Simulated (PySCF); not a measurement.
Gas-phase reaction: SnCl2 + H → SnHCl + Cl

Method: PySCF energies plus ideal-gas RRHO corrections (1 bar). † marks an energy on the PBE0/def2-TZVP geometry and frequencies. MP2 and CCSD(T) freeze the core. Open shells (unrestricted): H (multiplicity 2), Cl (multiplicity 2); the rest are closed-shell singlets. Spin-orbit splitting is ignored; it lowers the true energy and changes the entropy of Cl. Sn: scalar-relativistic def2 core potential, no spin-orbit coupling. SnHCl: computed as isolated molecules; such fragments, hydroxides, amides, oligomers or adducts are transient or little studied in the gas. MP2 isn't extrapolated to the basis-set limit. CCSD(T) isn't extrapolated to the basis-set limit.

```
level                ΔH°(298 K), kJ
-------------------  --------------
CCSD(T)/def2-TZVPP†             121
HF/def2-TZVP†                     …
MP2/def2-SVP†                     …
MP2/def2-TZVPP†                 159
PBE0/def2-QZVP†                 145
r2SCAN/def2-TZVP†                 …
ωB97M-V/def2-TZVP†              138
ωB97X-V/def2-TZVP†                …
```

Task: Some entries are withheld; supply them.

Result: 
- HF/def2-TZVP†, ΔH°(298 K), kJ: 101
- MP2/def2-SVP†, ΔH°(298 K), kJ: 135
- r2SCAN/def2-TZVP†, ΔH°(298 K), kJ: 148
- ωB97X-V/def2-TZVP†, ΔH°(298 K), kJ: 136
